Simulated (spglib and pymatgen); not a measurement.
```cif
data_Ba4Ce4O12
_chemical_formula_sum 'Ba4 Ce4 O12'
_space_group_name_H-M_alt 'Pnma'
_space_group_IT_number 62
_space_group_name_Hall '-P 2ac 2n'
_cell_length_a 6.24763
_cell_length_b 8.81259
_cell_length_c 6.25974
_cell_angle_alpha 90.000
_cell_angle_beta 90.000
_cell_angle_gamma 90.000
loop_
_space_group_symop_operation_xyz
  'x, y, z'
  '-x, -y, -z'
  '-x+1/2, -y, z+1/2'
  'x+1/2, y, -z+1/2'
  'x+1/2, -y+1/2, -z+1/2'
  '-x+1/2, y+1/2, z+1/2'
  '-x, y+1/2, -z'
  'x, -y+1/2, z'
loop_
_atom_site_label
_atom_site_type_symbol
_atom_site_symmetry_multiplicity
_atom_site_Wyckoff_symbol
_atom_site_fract_x
_atom_site_fract_y
_atom_site_fract_z
_atom_site_occupancy
Ba1 Ba 4 c 0.02335 0.25000 0.50670 1
Ce1 Ce 4 a 0.00000 0.00000 0.00000 1
O1 O 4 c 0.48268 0.25000 0.42523 1
O2 O 8 d 0.22168 0.54043 0.27751 1
```

Question: Do the factor-group analysis of the Γ-point phonons.

Answer: Point group mmm, 20 atoms in the primitive cell, 60 modes. Γ = 7Ag + 5B1g + 7B2g + 5B3g + 8Au + 10B1u + 8B2u + 10B3u. Acoustic: B1u + B2u + B3u. IR active: 9B1u + 7B2u + 9B3u. Raman active: 7Ag + 5B1g + 7B2g + 5B3g. Silent: 8Au. (Labels as in phonopy's character tables, standard setting.)

The structure is the DFT-relaxed one (GGA, GGA+U or r2SCAN) of Materials Project entry mp-3187. By spglib and pymatgen, symprec 0.01 Å.
